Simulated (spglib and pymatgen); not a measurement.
**GdCd: a form to analyse**

Here is the system:

```
GdCd
1.0
    3.75959     0.00000     0.00000
    0.00000     3.75959     0.00000
    0.00000     0.00000     3.75959
Gd Cd
1 1
Direct
  0.50000   0.50000   0.50000
  0.00000   0.00000   0.00000
```

**Question.** Determine the space group and list the independent atoms.

**Answer.** Cubic, point group m-3m, Pearson symbol cP2, CsCl type structure; the primitive cell holds 2 atoms. Sites, in one of the equivalent choices of origin:

Space group Pm-3m (No. 221); a = b = c = 3.7596 Å, α = β = γ = 90.00°

| atom | site | symmetry | x | y | z |
|---|---|---|---|---|---|
| Gd | 1b | m-3m | 0.5000 | 0.5000 | 0.5000 |
| Cd | 1a | m-3m | 0.0000 | 0.0000 | 0.0000 |

The structure is the DFT-relaxed one (GGA, GGA+U or r2SCAN) of Materials Project entry mp-1031. Worked out with spglib and pymatgen to 0.01 Å.
